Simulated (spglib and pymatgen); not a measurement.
Space group Amm2 (No. 38); a = 5.243 Å, b = 10.108 Å, c = 10.082 Å, α = β = γ = 90.00°

```tsv
atom	site	symmetry	x	y	z
K	2a	mm2	0.0000	0.0000	0.6859
K	4d	m..	0.0000	0.3115	0.4924
K	4e	m..	0.5000	0.2499	0.2409
K	2a	mm2	0.0000	0.0000	0.3065
Cl	2b	mm2	0.5000	0.5000	0.4879
Cl	2b	mm2	0.5000	0.5000	0.9963
O	4d	m..	0.0000	0.2486	0.2423
```

Q: Expand the sites to the full conventional cell.

A: 20 atoms, in fractional coordinates:

| atom | x | y | z |
|---|---|---|---|
| K | 0.0000 | 0.0000 | 0.6859 |
| K | 0.0000 | 0.5000 | 0.1859 |
| K | 0.0000 | 0.1885 | 0.9924 |
| K | 0.0000 | 0.3115 | 0.4924 |
| K | 0.0000 | 0.6885 | 0.4924 |
| K | 0.0000 | 0.8115 | 0.9924 |
| K | 0.5000 | 0.2500 | 0.2409 |
| K | 0.5000 | 0.2500 | 0.7409 |
| K | 0.5000 | 0.7500 | 0.2409 |
| K | 0.5000 | 0.7500 | 0.7409 |
| K | 0.0000 | 0.0000 | 0.3065 |
| K | 0.0000 | 0.5000 | 0.8065 |
| Cl | 0.5000 | 0.0000 | 0.9879 |
| Cl | 0.5000 | 0.5000 | 0.4879 |
| Cl | 0.5000 | 0.0000 | 0.4963 |
| Cl | 0.5000 | 0.5000 | 0.9963 |
| O | 0.0000 | 0.2486 | 0.2423 |
| O | 0.0000 | 0.2514 | 0.7423 |
| O | 0.0000 | 0.7486 | 0.7423 |
| O | 0.0000 | 0.7514 | 0.2423 |

Structure: Materials Project mp-673798, relaxed with DFT. Analysis: spglib and pymatgen, 0.01 Å.
